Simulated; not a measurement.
# The potential step between two gates: 1T-SnTe2 bilayer, AA

Two oppositely charged gates put a neutral stack in a displacement field D. The voltage between them is D/ε₀ times an electrical distance, shorter than the real one because the stack screens.

**Method.** Plane waves with PAW datasets (the program's set soft_2), PBE-D3(BJ); isolated slab, charged sheets 5 Å from the outer atoms behind model barriers, atoms held. Voltages count from the uncharged case.

```tsv
run	D/ε₀ (V/nm)	step in an electron's potential, upper less lower gate (eV)
run 1	−1.810	−1.372
run 2	0.000	0.000
run 3	0.905	0.686
run 4	1.810	1.372
run 5	2.714	2.057
run 6	3.619	?
```

Q: Estimate the withheld value from the rows shown.

A least-squares line through the 5 rows shown has slope 0.7580 and intercept 0.0000; no row lies more than 0.001 eV off it. The size of the slope, 0.758 nm, is the electrical distance; the sheets are 1.939 nm apart, and screening reaches beyond the outer atoms. At 3.619 it gives 0.7580 × 3.619 + 0.0000 = 2.743 eV, beyond the rows fitted. Rounding and scatter of the rows alone allow about ±0.001 eV there.

The run itself gives 2.742 eV: a miss of −0.001 eV, or 0.0 % of the value. Screening stays linear to within 1 % over this range.

**Limits.** The gates are model sheets, not atoms. Spin-orbit coupling is left out, which changes the bands of elements this heavy.

Measured cost of this study's runs, whether or not they are used above (PBE-D3(BJ), SnTe2, 6 atoms, cutoff 420 eV), all on 4 threads of Intel Xeon Platinum 8375C at 2.90GHz (Ice Lake), shared host:

| run | k-mesh | runs | wall time |
| --- | --- | --- | --- |
| cell relaxation | 12×12×1 | 1 | 97 s |
| SCF, bands and DOS | 24×24×1 | 3 | 90 s each |
| SCF and bands | 24×24×1 | 3 | 89 s each |

[Logs are printed without paths, hosts, clocks, repeated set-up lines and the standing remarks that a program may print on its own settings, such as how far it seeks lower states.]
